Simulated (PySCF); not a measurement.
Delta-SCF ions had no search for a lower state. Excitations are Tamm–Dancoff values on a coarser integration grid. The basis has no diffuse functions, so Rydberg states are missing or too high.

Z-matrix (Å, degrees):
```
O
C 1 1.4075
H 2 1.0915 1 108.40
H 2 1.0953 3 108.38 1 -120.84
H 2 1.0967 3 108.45 4 -117.61
Si 1 1.6380 2 124.19 3 163.00
O 6 1.6339 1 108.90 2 -163.89
H 7 0.9582 6 117.62 1 56.32
H 6 1.4814 7 105.28 8 176.91
H 6 1.4914 9 110.52 7 -121.62
```
Charge 0, multiplicity 1.

Task: What S1–T1 gap (TDA), HOMO–LUMO gap, LUMO, HOMO, dipole moment, S1 excitation (TDA), total energy and vertical ionisation energy (Delta-SCF) does PySCF 2.14.0 with PBE0-D4/def2-TZVP give?

Result: 
```
Quantity                                      Result
--------------------------------------  ------------
S1–T1 gap (TDA)                              0.32 eV
HOMO–LUMO gap                                8.73 eV
LUMO                                         0.58 eV
HOMO                                        -8.15 eV
dipole moment                                 1.86 D
S1 excitation (TDA)                          7.35 eV
total energy                            -481.4929 Ha
vertical ionisation energy (Delta-SCF)      10.36 eV
```
